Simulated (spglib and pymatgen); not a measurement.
HoTe2 in P4/nmm

Space group P4/nmm, origin choice 1 (No. 129); a = 4.429 Å, b = 4.429 Å, c = 8.835 Å, α = 90.00°, β = 90.00°, γ = 90.00°

```csv
atom,site,symmetry,x,y,z
Ho,2c,4mm,0.5000,0.0000,0.2709
Te,2c,4mm,0.0000,0.5000,0.3722
Te,2a,-4m2,0.0000,0.0000,0.0000
```

All Te atoms are moved by 0.15 Å along [001], the rest is kept.

**Question.** What space group results, and how do the sites split?

**Answer.** Tetragonal, point group 4mm (order 8, from 16), Pearson symbol tP6. (No energy is implied.) Sites in one of the equivalent settings:

Space group P4mm (No. 99); a = b = 4.429 Å, c = 8.835 Å, α = β = γ = 90.00°

```json
[
 {"atom": "Ho", "site": "1a", "symmetry": "4mm", "x": "0.0000", "y": "0.0000", "z": "0.7291"},
 {"atom": "Ho", "site": "1b", "symmetry": "4mm", "x": "0.5000", "y": "0.5000", "z": "0.2709"},
 {"atom": "Te", "site": "1a", "symmetry": "4mm", "x": "0.0000", "y": "0.0000", "z": "0.3891"},
 {"atom": "Te", "site": "1b", "symmetry": "4mm", "x": "0.5000", "y": "0.5000", "z": "0.6448"},
 {"atom": "Te", "site": "2c", "symmetry": "2mm.", "x": "0.0000", "y": "0.5000", "z": "0.0170"}
]
```

Structure: Materials Project mp-1018732, relaxed with DFT. Worked out with spglib and pymatgen to 0.01 Å.
